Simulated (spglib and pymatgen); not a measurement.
Space group P6₃/mmc (No. 194); a = b = 8.2891 Å, c = 6.9422 Å, α = β = 90.00°, γ = 120.00°

```csv
atom,site,symmetry,x,y,z
Ba,6h,mm2,0.2954,0.1477,0.2500
Li,2c,-6m2,0.3333,0.6667,0.2500
N,2a,-3m.,0.0000,0.0000,0.0000
```

In a 2×2×2 supercell of the conventional cell, repeated periodically, the N atom at (0.0000, 0.0000, 0.0000) of the first cell is replaced by Sc; no atom relaxes.

### Question
Which space group has the crystal after this change?

### Answer
Trigonal, point group -3m (order 12, from 24), Pearson symbol hP80. Geometry alone; nothing is said of energy. Sites in one of the equivalent settings:

Space group P-3m1 (No. 164); a = 16.578 Å, b = 16.578 Å, c = 13.884 Å, α = 90.00°, β = 90.00°, γ = 120.00°

```tsv
atom	site	symmetry	x	y	z
Ba	6i	.m.	0.1477	0.0739	0.1250
Ba	6i	.m.	0.0739	0.1477	0.3750
Ba	6i	.m.	0.1477	0.5739	0.1250
Ba	6i	.m.	0.5739	0.1477	0.3750
Ba	12j	1	0.4261	0.0739	0.1250
Ba	12j	1	0.0739	0.4261	0.3750
Li	6i	.m.	0.3333	0.1667	0.3750
Li	6i	.m.	0.1667	0.3333	0.1250
Li	2d	3m.	0.3333	0.6667	0.3750
Li	2d	3m.	0.6667	0.3333	0.1250
N	2c	3m.	0.0000	0.0000	0.2500
N	6i	.m.	0.5000	0.5000	0.2500
Sc	1a	-3m.	0.0000	0.0000	0.0000
N	1b	-3m.	0.0000	0.0000	0.5000
N	3e	.2/m.	0.0000	0.5000	0.0000
N	3f	.2/m.	0.5000	0.5000	0.5000
```

Structure: Materials Project mp-13288, relaxed with DFT. By spglib and pymatgen, symprec 0.01 Å.
